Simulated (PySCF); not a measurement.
H5NbO5, SMILES [OH][Nb]([OH])([OH])([OH])[OH], multiplicity 1.

Geometry optimised at B3LYP-D3(BJ)/def2-SVP. The multiplicity is an assumed one; other spin states were not compared. The def2 effective core potentials stand for the cores of Nb; spin–orbit coupling is left out. One conformer was computed; it need not be the lowest.

Two levels are set side by side: PBE/def2-TZVP (PySCF) and CAM-B3LYP/def2-TZVP (PySCF). Same geometry, gas phase. Differences are taken from unrounded values.

| quantity | PBE |
|---|---|
| orbital gap (eV) | 4.49 |
| highest occupied level (eV) | -6.91 |
| lowest empty level (eV) | -2.41 |
| dipole moment (D) | 1.32 |
| mean polarisability (bohr³) | 65.1 |

### Question
These are the PBE values. What does CAM-B3LYP give? (Estimate from the structure and the level; the computed values follow.)

### Answer

| quantity | CAM-B3LYP | PBE minus CAM-B3LYP |
|---|---|---|
| orbital gap (eV) | 9.51 | -5.02 |
| highest occupied level (eV) | -10.06 | 3.16 |
| lowest empty level (eV) | -0.55 | -1.86 |
| dipole moment (D) | 1.38 | -0.06 |
| mean polarisability (bohr³) | 60.4 | 4.8 |

Without exact exchange PBE keeps part of each electron's self-repulsion, which lifts occupied levels and narrows the gap. PBE's more diffuse valence density responds more strongly to a field. Differences between two approximate levels are no errors against the true value.

Rough cost on one machine, each run with all the roots and properties that it gave: CAM-B3LYP against PBE within a factor of 2.
